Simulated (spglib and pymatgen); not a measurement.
# BaLaCuSe$_{3}$: a form to analyse

Consider the following.

```yaml
crystal:
  lattice:
    - [11.24739, 0.00000, 0.00000]
    - [0.00000, 4.30996, 0.00000]
    - [0.00000, 0.00000, 14.03239]
  atoms:
    - { symbol: Ba, position: [0.72831, 0.75000, 0.99589] }
    - { symbol: Ba, position: [0.27169, 0.25000, 0.00411] }
    - { symbol: Ba, position: [0.77169, 0.25000, 0.49589] }
    - { symbol: Ba, position: [0.22831, 0.75000, 0.50411] }
    - { symbol: La, position: [0.99031, 0.75000, 0.24024] }
    - { symbol: La, position: [0.00969, 0.25000, 0.75976] }
    - { symbol: La, position: [0.50969, 0.25000, 0.74024] }
    - { symbol: La, position: [0.49031, 0.75000, 0.25976] }
    - { symbol: Cu, position: [0.75862, 0.75000, 0.71652] }
    - { symbol: Cu, position: [0.24138, 0.25000, 0.28348] }
    - { symbol: Cu, position: [0.74138, 0.25000, 0.21652] }
    - { symbol: Cu, position: [0.25862, 0.75000, 0.78348] }
    - { symbol: Se, position: [0.94214, 0.75000, 0.61782] }
    - { symbol: Se, position: [0.05786, 0.25000, 0.38218] }
    - { symbol: Se, position: [0.55786, 0.25000, 0.11782] }
    - { symbol: Se, position: [0.44214, 0.75000, 0.88218] }
    - { symbol: Se, position: [0.74454, 0.75000, 0.31830] }
    - { symbol: Se, position: [0.25546, 0.25000, 0.68170] }
    - { symbol: Se, position: [0.75546, 0.25000, 0.81830] }
    - { symbol: Se, position: [0.24454, 0.75000, 0.18170] }
    - { symbol: Se, position: [0.58796, 0.75000, 0.60552] }
    - { symbol: Se, position: [0.41204, 0.25000, 0.39448] }
    - { symbol: Se, position: [0.91204, 0.25000, 0.10552] }
    - { symbol: Se, position: [0.08796, 0.75000, 0.89448] }
```

Problem. What is the symmetry of this crystal? Give space group, standard cell and sites.

Solution. Orthorhombic, point group mmm, Pearson symbol oP24; the primitive cell holds 24 atoms. Sites, in one of the equivalent choices of origin:

Space group Pnma (No. 62); a = 11.2474 Å, b = 4.3100 Å, c = 14.0324 Å, α = 90.00°, β = 90.00°, γ = 90.00°

| atom | site | symmetry | x | y | z |
|---|---|---|---|---|---|
| Ba | 4c | .m. | 0.2717 | 0.2500 | 0.0041 |
| La | 4c | .m. | 0.0097 | 0.2500 | 0.7598 |
| Cu | 4c | .m. | 0.2414 | 0.2500 | 0.2835 |
| Se | 4c | .m. | 0.0579 | 0.2500 | 0.3822 |
| Se | 4c | .m. | 0.2445 | 0.7500 | 0.1817 |
| Se | 4c | .m. | 0.4120 | 0.2500 | 0.3945 |

The structure is the DFT-relaxed one (GGA, GGA+U or r2SCAN) of Materials Project entry mp-541430. By spglib and pymatgen, symprec 0.01 Å.
